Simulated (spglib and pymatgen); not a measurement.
# K2Zn3S4 structure problem

This cell was written in a non-standard basis with a shifted origin.

```xyz
18
Lattice="0.8518 3.6027 4.3241 -7.7602 4.2681 1.7193 -4.1017 -7.3701 3.2017" Properties=species:S:1:pos:R:3 pbc="T T T"
K     -4.8106     3.0275     4.8339
K     -5.5369     6.8816     5.5126
K     -3.4321    -4.6982     3.2868
K     -4.1584    -0.8441     3.9655
S     -9.0761     1.8630     6.3383
S     -8.2672    -1.8695     5.9353
S     -7.6531     4.5886     4.1805
S     -1.9551     1.2937     5.4098
S     -4.8036    -3.3172     6.0658
S     -3.5263     1.8018     1.9427
S     -5.4427     0.3817     6.8567
S     -7.0140     0.8897     3.3896
Zn    -8.6960     2.5360     4.0259
Zn    -8.0333     3.9155     6.4928
Zn    -6.2040    -1.9036     7.2340
Zn    -7.4500     0.3162     5.6300
Zn    -6.8667    -3.2831     4.7671
Zn    -1.5191     1.8672     3.1694
```

**Question.** Find the space group, the conventional cell and the occupied Wyckoff positions.

**Answer.** Orthorhombic, point group mmm, Pearson symbol oI36; the primitive cell holds 18 atoms. Sites, in one of the equivalent choices of origin:

Space group Ibam (No. 72); a = 5.6924 Å, b = 10.8916 Å, c = 13.2115 Å, α = β = γ = 90.00°

| atom | site | symmetry | x | y | z |
|---|---|---|---|---|---|
| K | 8j | ..m | 0.2646 | 0.3777 | 0.0000 |
| Zn | 4b | 222 | 0.0000 | 0.5000 | 0.2500 |
| Zn | 8g | .2. | 0.0000 | 0.2237 | 0.2500 |
| S | 16k | 1 | 0.2763 | 0.1319 | 0.1470 |

Coordinates from mp-1147664 of the Materials Project (computed, not measured). Analysis: spglib and pymatgen, 0.01 Å.
